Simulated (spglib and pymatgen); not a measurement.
```yaml
crystal:
  lattice:
    - [-2.50259, 2.50259, 27.88475]
    - [2.50259, -2.50259, 27.88475]
    - [2.50259, 2.50259, -27.88475]
  atoms:
    - { symbol: Ba, position: [0.71790, 0.71790, 0.00000] }
    - { symbol: Ba, position: [0.28210, 0.28210, 0.00000] }
    - { symbol: Ba, position: [0.36720, 0.36720, 0.00000] }
    - { symbol: Ba, position: [0.63280, 0.63280, 0.00000] }
    - { symbol: Ba, position: [0.54450, 0.54450, 0.00000] }
    - { symbol: Ba, position: [0.45550, 0.45550, 0.00000] }
    - { symbol: Hf, position: [0.90960, 0.90960, 0.00000] }
    - { symbol: Hf, position: [0.09040, 0.09040, 0.00000] }
    - { symbol: Hf, position: [0.00000, 0.00000, 0.00000] }
    - { symbol: Hf, position: [0.81860, 0.81860, 0.00000] }
    - { symbol: Hf, position: [0.18140, 0.18140, 0.00000] }
    - { symbol: S, position: [0.77410, 0.77410, 0.00000] }
    - { symbol: S, position: [0.22590, 0.22590, 0.00000] }
    - { symbol: S, position: [0.95500, 0.95500, 0.00000] }
    - { symbol: S, position: [0.04500, 0.04500, 0.00000] }
    - { symbol: S, position: [0.17890, 0.67890, 0.50000] }
    - { symbol: S, position: [0.82110, 0.32110, 0.50000] }
    - { symbol: S, position: [0.67890, 0.17890, 0.50000] }
    - { symbol: S, position: [0.32110, 0.82110, 0.50000] }
    - { symbol: S, position: [0.91010, 0.41010, 0.50000] }
    - { symbol: S, position: [0.08990, 0.58990, 0.50000] }
    - { symbol: S, position: [0.41010, 0.91010, 0.50000] }
    - { symbol: S, position: [0.58990, 0.08990, 0.50000] }
    - { symbol: S, position: [0.13500, 0.13500, 0.00000] }
    - { symbol: S, position: [0.86500, 0.86500, 0.00000] }
    - { symbol: S, position: [0.50000, 0.00000, 0.50000] }
    - { symbol: S, position: [0.00000, 0.50000, 0.50000] }
```

Q: Write the same structure as an XYZ file.

A: 
```xyz
27
Lattice="-2.5026 2.5026 27.8848 2.5026 -2.5026 27.8848 2.5026 2.5026 -27.8848" Properties=species:S:1:pos:R:3 pbc="T T T"
Ba     0.0000     0.0000    40.0369
Ba     0.0000     0.0000    15.7326
Ba     0.0000     0.0000    20.4786
Ba     0.0000     0.0000    35.2909
Ba     0.0000     0.0000    30.3665
Ba     0.0000     0.0000    25.4030
Hf     0.0000     0.0000    50.7279
Hf     0.0000     0.0000     5.0416
Hf     0.0000     0.0000     0.0000
Hf     0.0000     0.0000    45.6529
Hf     0.0000     0.0000    10.1166
S      0.0000     0.0000    43.1712
S      0.0000     0.0000    12.5983
S      0.0000     0.0000    53.2599
S      0.0000     0.0000     2.5096
S      2.5026     0.0000     9.9772
S      0.0000     2.5026    17.9076
S      0.0000     2.5026     9.9772
S      2.5026     0.0000    17.9076
S      0.0000     2.5026    22.8711
S      2.5026     0.0000     5.0137
S      2.5026     0.0000    22.8711
S      0.0000     2.5026     5.0137
S      0.0000     0.0000     7.5289
S      0.0000     0.0000    48.2406
S      0.0000     2.5026     0.0000
S      2.5026     0.0000     0.0000
```

The structure is the DFT-relaxed one (GGA, GGA+U or r2SCAN) of Materials Project entry mp-554688. (spglib and pymatgen; tolerance 0.01 Å.)
